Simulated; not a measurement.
## Bethe-Salpeter calculation for Zn3Sb4O6F6 (I-43m)

How strongly are electron and hole bound in Zn3Sb4O6F6 (I-43m), and what does that do to ε₂?

Program: an electronic-structure code. Level of theory: G0W0 and the Bethe-Salpeter equation on PBE, plane waves, PAW. Results are calculated unless marked as measured.

## (1) Set-up

It takes space group I-43m (No. 217, cubic). The conventional cell has a = 8.129 Å, b = 8.129 Å, c = 8.129 Å, α = 90.00°, β = 90.00°, γ = 90.00°. Nearest to Zn lie 2 O at 2.02 Å and 4 F at 2.03 Å. Nearest to Sb lie 3 O at 2.01 Å. Nearest to O lie 2 Sb at 2.01 Å and 1 Zn at 2.02 Å. F has 2 Zn at 2.03 Å nearest. Farther neighbours and most contacts between anions are not listed.

Geometry: measured cell, ions relaxed with PBE. The runs that relaxed it are not among those shown. Spin-orbit coupling is left out unless a step names it.

## (2) The shift of the conduction bands

Now the one-shot GW correction: screening in the RPA, then the self-energy of the levels asked for. This step takes PAW set soft_1 files.

This step: G0W0 on PBE, plane waves, PAW; PAW set soft_1.

Contents of input.yaml:

```yaml
crystal:
  lattice:
    - [-4.06455, 4.06455, 4.06455]
    - [4.06455, -4.06455, 4.06455]
    - [4.06455, 4.06455, -4.06455]
  atoms:
    - { symbol: Zn, position: [0.0, 0.5, 0.5] }
    - { symbol: Zn, position: [0.5, 0.0, 0.5] }
    - { symbol: Zn, position: [0.5, 0.5, 0.0] }
    - { symbol: Sb, position: [0.3263421628, 0.0, 0.0] }
    - { symbol: Sb, position: [0.0, 0.0, 0.3263421628] }
    - { symbol: Sb, position: [0.0, 0.3263421628, 0.0] }
    - { symbol: Sb, position: [0.6736578372, 0.6736578372, 0.6736578372] }
    - { symbol: O, position: [0.0, 0.7488176488, 0.7488176488] }
    - { symbol: O, position: [0.2511823512, 0.0, 0.2511823512] }
    - { symbol: O, position: [0.0, 0.2511823512, 0.2511823512] }
    - { symbol: O, position: [0.7488176488, 0.0, 0.7488176488] }
    - { symbol: O, position: [0.2511823512, 0.2511823512, 0.0] }
    - { symbol: O, position: [0.7488176488, 0.7488176488, 0.0] }
    - { symbol: F, position: [0.25, 0.75, 0.5] }
    - { symbol: F, position: [0.75, 0.25, 0.5] }
    - { symbol: F, position: [0.5, 0.25, 0.75] }
    - { symbol: F, position: [0.5, 0.75, 0.25] }
    - { symbol: F, position: [0.75, 0.5, 0.25] }
    - { symbol: F, position: [0.25, 0.5, 0.75] }
kpoints:
  mp_grid: { grid: [4, 4, 4] }
hamiltonian:
  xc: pbe
  pseudopotentials: { kind: paw, paw: { folder: soft_1 } }
scf:
  occupations: { method: fixed }
gw:
  n_empty_bands: 1010
  ecut_chi: 140.0
  qp_bands: [v4, c4]
  qp_kpoints: band_edges
  screening: { model: contour_deformation }
```

Command:

```bash
dft run input.yaml --threads 2 --pin off --max-ram 92160MiB --backend cuda --events-out ev --progress --plain --runs-dir out --devices 1 --max-vram 13GiB
```

Numbers of over 12 decimals in the logs are rounded to 6 here.

What it wrote:

```text
GPUs: using 1 of 1 available (devices: 1).
Engine: dft, x86_64-unknown-linux-gnu
Pseudopotentials: kind: paw
Pseudopotential: Zn, paw, valence charge 12, recommended cutoff 420 eV (normal), soft_1/Zn.paw
Pseudopotential: Sb, paw, valence charge 15, recommended cutoff 420 eV (normal), soft_1/Sb.paw
Pseudopotential: O, paw, valence charge 6, recommended cutoff 420 eV (normal), soft_1/O.paw
Pseudopotential: F, paw, valence charge 7, recommended cutoff 420 eV (normal), soft_1/F.paw
Functional definition: PBE
  parameter kappa = 0.804
  parameter beta = 0.066725
  exchange = pbe_x(kappa = kappa, mu = beta*pi^2/3)
  correlation = pbe_c(beta = beta)
device memory: the entry about to start is reckoned to put 3.5 GiB on a device that reports 51.7 GiB free (of which the cap on the GPU budget leaves the run 13.0 GiB)
GPU FFT provider: cuFFT
GPU libraries: cuBLAS 13.8.2, cuFFT 12.4.0, cuSOLVER 12.3.4
Crystal: 19 atoms, lattice volume = 268.595 Å³
Basis set: ecut = 420 eV, 5281 PW (Γ)
Bands: 106, of which v1, the nominal top of the filled ones, is band 87 counted from 1 (86 counted from 0)
Symmetry: 24 space group operations
Space group: I-43m (ITA 217), of the structure as read, at distance tolerance 6.5e-5 Å
k-points: 8 of 64 (time reversal used)
Non-local potential: Zn, projectors of the file, l = 0: 2, l = 1: 2, l = 2: 3, l = 3: 1
Non-local potential: Sb, projectors of the file, l = 0: 2, l = 1: 2, l = 2: 2, l = 3: 1
Non-local potential: O, projectors of the file, l = 0: 2, l = 1: 2, l = 2: 1
Non-local potential: F, projectors of the file, l = 0: 2, l = 1: 2, l = 2: 1
[...]
k-point 7: bands = [... 83 lower, 5.7889, 5.7889, 6.2541, 6.2541, 9.1249, 9.1249, 11.3703, 11.5182, ... 15 higher]
--- G₀W₀: contour deformation, 6 samples at zero and on the imaginary axis and 3 off it, 64 q-points, 1010 empty bands' worth ---
  eigenvalues of the whole cell's RPA ε∞ on this k-mesh (on a slab, of 1 + 4πα/V) = 3.5913, 3.5913, 3.5913; static W/v taken at q = 0 is 0.278452
  bands read: the sum over 1097 bands ends inside a degenerate multiplet in 2 slots, whose members it reads at an even weight; the widest, k=0: bands 1097 to 1099 (counted from 1) at 1/3 each
  gw.qp_kpoints: band_edges: 8 of 8 stored k-points solved, in 1 pass; an edge of the gap read off the rows below is read off those points alone
    ik  band        ε_KS         Σx   Σc(E_QP)       V_xc       Z   E_QP_lin       E_QP  E_QP is
     0    84      5.6341   -23.6183     2.8948   -19.6250  0.7791     4.5197     4.5356  root
     0    85      6.1510   -42.8034     6.9981   -34.0687  0.7594     4.3644     4.4144  root
     0    86      6.3054   -38.2250     6.0919   -30.6583  0.7624     4.7981     4.8306  root
     0    87      6.3054   -38.2250     6.0919   -30.6583  0.7624     4.7981     4.8306  root
     0    88     10.3950    -9.0015    -3.9724   -13.7185  0.8170    11.1458    11.1397  root
     0    89     10.3950    -9.0015    -3.9724   -13.7185  0.8170    11.1458    11.1397  root
     0    90     11.0756   -11.4451    -3.5252   -15.8090  0.8048    11.9224    11.9143  root
     0    91     11.0756   -11.4451    -3.5252   -15.8090  0.8048    11.9224    11.9143  root
[...]
7    88      9.1249    -9.3252    -3.4198   -13.3217  0.8254     9.7044     9.7016  root
     7    89      9.1249    -9.3252    -3.4198   -13.3217  0.8254     9.7044     9.7016  root
     7    90     11.3703   -10.2404    -3.5349   -14.4909  0.8162    12.0909    12.0858  root
     7    91     11.5182   -10.6523    -3.9487   -15.4722  0.8046    12.3995    12.3894  root
[key lines of the parts left out:]
SCF converged after 12 iterations
Free energy (F): -44152.187449 eV
Fermi energy:    6.305358 eV
```

The job ended after 1.9 min (1 × NVIDIA H100 80GB HBM3 (shared by 6 runs) with 2 threads of AMD EPYC 7R13 (Zen 3), shared host; peak memory 4.1 GiB; 3.1 min of CPU time).

The column dr2 measures how far the density is from self-consistency, as an energy; F and HF (Harris–Foulkes) agree once it is small.

This step gave:

```
bands summed                                 : 1097
RPA ε∞ on this mesh (eigenvalues)            : 3.591, 3.591, 3.591
plane waves in the screening matrix          : 959
q-points in the mesh                         : 64
G0W0 gap on the mesh                         : 4.871 eV
k of the valence top                         : 0, 0, 0
k of the conduction bottom                   : -0.5, -0.5, -0.5
starting gap on the mesh                     : 2.820 eV
Z at the valence top                         : 0.7624
Z at the conduction bottom                   : 0.8254
least direct G0W0 gap on the computed points : 4.902 eV
```

The gap on the mesh goes from 2.82 eV to 4.87 eV, a correction of +2.05 eV. Between the two edge states, bare exchange in place of the xc potential would open the gap by 11.56 eV, and correlation takes back 9.51 eV.

The least gap on the mesh changes by +2.051 eV and the levels at the start's least direct gap part by 2.144 eV; the latter is taken as a rigid shift (scissors) of the empty bands in the next step. The least direct G0W0 gap computed here is 4.902 eV, against 5.015 eV with the rigid shift.

## (3) Excitons and spectrum

Optical absorption needs the electron-hole interaction, solved here in a basis of vertical transitions on the mesh. The screening is rebuilt for this mesh, statically, with 436 empty bands and 150 eV, which need not match the G0W0 run that gave the shift.

This step: Bethe-Salpeter equation with static RPA screening on PBE, plane waves, PAW; PAW set soft_1.

Changes to input.yaml since step 2:

```diff
@@ -33,6 +33,14 @@
 gw:
-  n_empty_bands: 1010
-  ecut_chi: 140.0
-  qp_bands: [v4, c4]
-  qp_kpoints: band_edges
-  screening: { model: contour_deformation }
+  n_empty_bands: 436
+  ecut_chi: 150
+  qp_bands: [v1, c1]
+  qp_kpoints: []
+  bse:
+    transition_bands: [v14, c10]
+    qp_source: scissors
+    spin: both
+    broadening: 0.15
+    e_max: 11
+    de: 0.1
+    n_excitons: 12
+    scissors: 2.144
```

What it wrote:

```text
GPUs: using 1 of 1 available (devices: 1).
[...]
GPU FFT provider: cuFFT
GPU libraries: cuBLAS 13.8.2, cuFFT 12.4.0, cuSOLVER 12.3.4
Crystal: 19 atoms, lattice volume = 268.595 Å³
Basis set: ecut = 420 eV, 5281 PW (Γ)
Bands: 106, of which v1, the nominal top of the filled ones, is band 87 counted from 1 (86 counted from 0)
[... 1 set-up line left out ...]
[...]
k-points: 8 of 64 (time reversal used)
[...]
GPU buffer pool allocated for 110592 grid points (all kernels)
[...]
SCF iter   1: F=—  HF=-44169.890080 eV  |F-HF|=—  |Δ(HF+E_count)|=         —  Δρ=1.78e-1  dr2=7.51e1  ethr=3.10e-3  ⟨swp⟩=4.0  Hψ=3077  notcnv=0  defer=124
[...]
SCF iter  12: F=-44152.187449 eV  HF=-44152.187449 eV  |F-HF|=1.44e-8  |Δ(HF+E_count)|=   1.42e-7  Δρ=1.93e-6  dr2=1.25e-8  ethr=5.75e-11  ⟨swp⟩=13.0  Hψ=4002  notcnv=0
SCF 1 converged in 12 iterations: F = -44152.187449 eV  dr2 = 1.25e-8
[...]
NSCF: frozen V_eff on 8 k-points
[...]
G₀W₀ screening: q 1/8
[... further progress lines ...]
BSE kernel: spin channel 1/2
BSE solve: spin channel 1/2
BSE kernel: spin channel 2/2
BSE solve: spin channel 2/2
SCF converged after 12 iterations
Free energy (F): -44152.187449 eV
[...]
Internal energy: -44152.187449 eV  (E = F + TS)
E sigma→0 (E₀):  -44152.187449 eV
Fermi energy:    6.305358 eV
[...]
--- Band table (eV; the first three rows and the last of 8) ---
  k-point 0: bands = [... 83 lower, 5.6341, 6.1510, 6.3054, 6.3054, 10.3950, 10.3950, 11.0756, 11.0756, ... 15 higher]
  k-point 1: bands = [... 83 lower, 5.6921, 5.9147, 6.1326, 6.1797, 10.2466, 10.3600, 10.8742, 10.9945, ... 15 higher]
  k-point 2: bands = [... 83 lower, 5.6199, 5.6899, 5.7229, 6.0595, 10.0486, 10.3421, 10.6867, 10.9953, ... 15 higher]
  k-point 7: bands = [... 83 lower, 5.7889, 5.7889, 6.2541, 6.2541, 9.1249, 9.1249, 11.3703, 11.5182, ... 15 higher]
--- G₀W₀: static screening alone, 64 q-points, 436 empty bands' worth ---
[...]
no quasiparticle row is asked (gw.qp_kpoints: []): no self-energy is formed
--- BSE, the full Hamiltonian: transition bands 74..97 (1-based), QP source scissors Δ = 2.1440 eV, η = 0.1500 eV ---
  direct gap over the transition bands E_g = 5.0148 eV
  independent-particle ε₂ (isotropic): the first peak in photon energy that reaches 0.5 of the largest value on the photon grid stands at 7.5000 eV
  singlet: D = 9150 transitions (at most N_k N_v N_c = 64·15·12), matrices of 55.82 MB by symmetry, their asymmetry as assembled 3.44e-13
    solver: dense (9150 poles)
    ε₂ (isotropic): the first peak in photon energy that reaches 0.5 of the largest value on the photon grid stands at 6.4000 eV
    lowest excitons Ω (binding E_g − Ω): Ω1 = 4.5576 eV (0.4572 eV) Ω2 = 4.5646 eV (0.4502 eV) Ω3 = 4.5646 eV (0.4502 eV)
  triplet (exchange-off; dark — its exciton energies are the physical product): D = 9150 transitions (at most N_k N_v N_c = 64·15·12), matrices of 55.82 MB by symmetry, their asymmetry as assembled 3.44e-13
    solver: dense (9150 poles)
[...]
```

Wall time 49 s (1 × NVIDIA H100 80GB HBM3 (shared by 6 runs) with 2 threads); peak memory 4.2 GiB.

Numbers from this step:

| Item | Value |
| --- | --- |
| RPA ε∞ on this mesh (eigenvalues) | 3.582, 3.582, 3.582 |
| lowest singlet exciton | 4.558 eV |
| binding of the lowest state below the direct gap | 0.4572 eV |
| first strong exciton (over a fiftieth of the strongest listed) | 4.980 eV |
| direct gap of the transition levels | 5.015 eV |
| transitions in the window | 9150 |
| lowest triplet exciton | 4.542 eV |
| triplet binding | 0.4725 eV |

The binding is 1.0 times the screened Coulomb term of one mesh cell (0.44 eV), so it is not shown settled.

The lowest singlet stands at 4.558 eV, 0.457 eV under the least direct gap on its mesh.

Singlet. Exciton lines, with heights relative to the strongest:

```
position (eV)  lines merged             label  weight, relative
        4.558             1  binding 0.457 eV               0.0
        4.565             2  binding 0.450 eV               0.0
        4.573             1  binding 0.442 eV               0.0
        4.948             3  binding 0.066 eV               0.0
        4.971             2  binding 0.044 eV               0.0
        4.976             1  binding 0.039 eV               0.0
        4.980             2  binding 0.035 eV               100
```

Labels count from the least direct gap. A state built on deeper or higher bands can be bound though it lies near or above that gap.

Lorentzian half-width 0.15 eV; transition window only. Limits: finite bands, cutoff and mesh; d shell near the gap, gap tends to lie low; no spin-orbit coupling; exciton not shown settled in the k mesh. ε₂ against photon energy; read off at these points:

```
photon energy (eV)  BSE xx=yy=zz  no interaction, no local fields xx=yy=zz
              0.00             0                                         0
              0.30       0.00231                                   0.00164
              0.60       0.00468                                   0.00331
              0.90       0.00720                                   0.00505
              1.20       0.00993                                   0.00689
              1.50        0.0130                                   0.00890
              1.80        0.0165                                    0.0111
              2.10        0.0207                                    0.0136
              2.40        0.0257                                    0.0165
              2.70        0.0320                                    0.0199
              3.00        0.0403                                    0.0239
              3.30        0.0516                                    0.0289
              3.60        0.0678                                    0.0352
              3.90        0.0932                                    0.0434
              4.20         0.139                                    0.0546
              4.50         0.245                                    0.0709
              4.80         0.694                                    0.0972
              5.10          1.36                                     0.150
              5.40          2.18                                     0.341
              5.60          1.79                                     0.440
              5.90          2.64                                      1.14
              6.20          4.26                                      1.39
              6.40          5.02                                      1.80
              6.50          5.00                                      2.12
              6.80          4.00                                      2.81
              7.10          3.46                                      3.29
              7.40          2.34                                      5.42
              7.70          1.36                                      5.11
              8.00          1.11                                      3.43
              8.30          1.31                                      3.29
              8.60          1.12                                      2.69
              8.90         0.879                                      1.95
              9.20         0.658                                      1.86
              9.50         0.618                                      1.47
              9.80         0.493                                      1.12
             10.10         0.247                                     0.610
             10.40         0.286                                     0.364
             10.70         0.198                                     0.322
             11.00        0.0724                                     0.311
```

Lorentzian half-width 0.15 eV; transition window only. Table of ε₁ by photon energy:

```
photon energy (eV)  BSE xx=yy=zz  no interaction, no local fields xx=yy=zz
              0.00          2.06                                      2.02
              0.30          2.06                                      2.02
              0.60          2.07                                      2.03
              0.90          2.08                                      2.04
              1.20          2.10                                      2.05
              1.50          2.12                                      2.06
              1.80          2.15                                      2.08
              2.10          2.19                                      2.11
              2.40          2.23                                      2.14
              2.70          2.29                                      2.17
              3.00          2.36                                      2.22
              3.30          2.45                                      2.27
              3.60          2.57                                      2.33
              3.90          2.73                                      2.41
              4.20          2.95                                      2.51
              4.50          3.29                                      2.63
              4.80          3.89                                      2.79
              5.10          3.50                                      3.03
              5.40          3.58                                      3.35
              5.60          3.23                                      3.50
              5.90          3.92                                      3.94
              6.20          3.33                                      3.88
              6.50          1.13                                      4.09
              6.80         0.168                                      3.75
              7.10        -0.518                                      3.66
              7.40         -1.12                                      3.44
              7.70        -0.827                                    0.0709
              8.00        -0.267                                    -0.387
              8.30        -0.155                                    -0.380
              8.60        -0.267                                     -1.09
              8.90        -0.359                                    -0.921
              9.20        -0.208                                    -0.612
              9.50        -0.113                                    -0.937
              9.80        -0.213                                    -0.991
             10.10       -0.0557                                    -0.845
             10.40         0.118                                    -0.563
             10.70        0.0475                                    -0.289
             11.00         0.182                                    -0.247
```

## (4) What came out

| Item | Value |
| --- | --- |
| direct gap of the transition levels | 5.015 eV |
| lowest singlet exciton | 4.558 eV (not shown settled in the k mesh) |
| binding of the lowest state below the direct gap | 0.457 eV (not shown settled in the k mesh) |
| first strong exciton (over a fiftieth of the strongest listed) | 4.980 eV (not shown settled in the k mesh) |
| lowest triplet exciton | 4.542 eV (not shown settled in the k mesh) |
| BSE settings | 4×4×4 mesh, bands v14 to c10, scissors 2.144 eV, screening to 150 eV, broadening 0.15 eV |
| known limits | not at the basis limit; d shell near the gap, gap tends to lie low; no spin-orbit coupling |

In words: The lowest singlet lies at 4.558 eV, 0.457 eV below the direct gap of 5.015 eV; it is dark (under 2 % of the strongest listed), and the first strong state is at 4.980 eV. The lowest triplet lies 15 meV below the lowest singlet, which need not be its partner. Averaged over the axes and within the window, the tallest peak of ε₂ lies at 7.5 eV without the electron-hole interaction and at 6.4 eV with it (not always the same feature), and its height goes from 6.2 to 5.0; the share of the area under ε₂ that lies below the direct gap goes from 1 % (broadening alone) to 6 %. One cell of this mesh carries a screened Coulomb term of about 0.44 eV (Madelung constant of a cube times e² over ε∞ and the supercell's size), and the binding is 1.0 times that, so much of it may be the mesh's own, and it is not shown settled. A rigid shift treats all transitions alike. In the G0W0 table the openings from the upper filled bands to the empty bands at the same k run from +1.57 to +2.58 eV (median +2.14), where the shift is +2.14 eV, so peaks stand off by such differences. G0W0 puts its least direct gap at 4.902 eV, under the shifted one, so the order, energy and brightness of the lowest states come from the shift. Screening is static and electronic alone, with no phonons, and the spectrum holds only transitions inside the band window. A d shell, filled or nearly so, lies near the gap. One-shot GW converges very slowly in bands there, not always from below, and on a semilocal start the gap tends to come out low; starts rich in exact exchange can overshoot instead. The many-body steps are scalar-relativistic: spin-orbit coupling is not in them.

[Paths, hosts, dates, memory and timing lines, banners, echoed tables and standing remarks are left out of the program output.]

[Logs are printed without paths, hosts, clocks, repeated set-up lines and the standing remarks that a program may print on its own settings, such as how far it seeks lower states.]

[Runs of the session that timed out or met a known fault of the program may be left out.]

[Cells called generated may have been cut or substituted from an entry of the Crystallography Open Database or the Materials Project.]

[Hosts, paths, dates, database ids (printed as entryN), source tags and the programs' standing remarks are cut or masked in the printed files.]
